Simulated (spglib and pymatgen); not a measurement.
An unreduced description of a crystal follows.

```cif
data_AuCu4Tb
_chemical_formula_sum 'Au1 Cu4 Tb1'
_space_group_name_H-M_alt 'P 1'
_space_group_IT_number 1
_cell_length_a 8.65086
_cell_length_b 4.99457
_cell_length_c 4.99457
_cell_angle_alpha 120.000
_cell_angle_beta 106.779
_cell_angle_gamma 30.000
loop_
_space_group_symop_operation_xyz
  'x, y, z'
loop_
_atom_site_label
_atom_site_type_symbol
_atom_site_fract_x
_atom_site_fract_y
_atom_site_fract_z
_atom_site_occupancy
Au1 Au 0.28165 0.74135 0.33446 1
Cu1 Cu 0.65545 0.61995 0.21306 1
Cu2 Cu 0.16025 0.61035 0.70826 1
Cu3 Cu 0.65545 0.11515 0.70826 1
Cu4 Cu 0.65545 0.61995 0.70826 1
Tb1 Tb 0.03165 0.49135 0.08446 1
```

Determine the space group and list the independent atoms.

Cubic, point group -43m, Pearson symbol cF24; the primitive cell holds 6 atoms. Sites, in one of the equivalent choices of origin:

Space group F-43m (No. 216); a = b = c = 7.063 Å, α = β = γ = 90.00°

| atom | site | symmetry | x | y | z |
|---|---|---|---|---|---|
| Tb | 4a | -43m | 0.0000 | 0.0000 | 0.0000 |
| Cu | 16e | .3m | 0.3762 | 0.3762 | 0.3762 |
| Au | 4d | -43m | 0.7500 | 0.7500 | 0.7500 |

The structure is the DFT-relaxed one (GGA, GGA+U or r2SCAN) of Materials Project entry mp-1077752. By spglib and pymatgen, symprec 0.01 Å.
